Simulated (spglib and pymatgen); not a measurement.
Space group C222₁ (No. 20); a = 9.369 Å, b = 9.476 Å, c = 6.671 Å, α = 90.00°, β = 90.00°, γ = 90.00°

```
atom  site  symmetry       x       y       z
----  ----  --------  ------  ------  ------
Ba      4b       .2.  0.0000  0.1255  0.2500
Sr      4a       2..  0.3756  0.0000  0.0000
Si      8c         1  0.2008  0.3771  0.0469
Si      8c         1  0.3727  0.2903  0.2909
```

The cell is strained by -2 % along [111]; perpendicular directions and fractional coordinates are kept.

What space group results, and how do the sites split?

Triclinic, point group 1 (order 1, from 4), Pearson symbol aP12. (No energy is implied.) Sites in one of the equivalent settings:

Space group P1 (No. 1); a = 6.5562 Å, b = 6.6442 Å, c = 6.6626 Å, α = 89.99°, β = 89.36°, γ = 89.07°

```json
[
 {"atom": "Ba", "site": "1a", "symmetry": "1", "x": "0.8745", "y": "0.2500", "z": "0.8745"},
 {"atom": "Ba", "site": "1a", "symmetry": "1", "x": "0.1255", "y": "0.7500", "z": "0.1255"},
 {"atom": "Sr", "site": "1a", "symmetry": "1", "x": "0.3756", "y": "0.0000", "z": "0.6244"},
 {"atom": "Sr", "site": "1a", "symmetry": "1", "x": "0.6244", "y": "0.5000", "z": "0.3756"},
 {"atom": "Si", "site": "1a", "symmetry": "1", "x": "0.1763", "y": "0.5469", "z": "0.5779"},
 {"atom": "Si", "site": "1a", "symmetry": "1", "x": "0.8237", "y": "0.0469", "z": "0.4221"},
 {"atom": "Si", "site": "1a", "symmetry": "1", "x": "0.4221", "y": "0.4531", "z": "0.8237"},
 {"atom": "Si", "site": "1a", "symmetry": "1", "x": "0.5779", "y": "0.9531", "z": "0.1763"},
 {"atom": "Si", "site": "1a", "symmetry": "1", "x": "0.6630", "y": "0.7091", "z": "0.9176"},
 {"atom": "Si", "site": "1a", "symmetry": "1", "x": "0.3370", "y": "0.2091", "z": "0.0824"},
 {"atom": "Si", "site": "1a", "symmetry": "1", "x": "0.0824", "y": "0.2909", "z": "0.3370"},
 {"atom": "Si", "site": "1a", "symmetry": "1", "x": "0.9176", "y": "0.7909", "z": "0.6630"}
]
```

Structure: Materials Project mp-1227347, relaxed with DFT. Worked out with spglib and pymatgen to 0.01 Å.
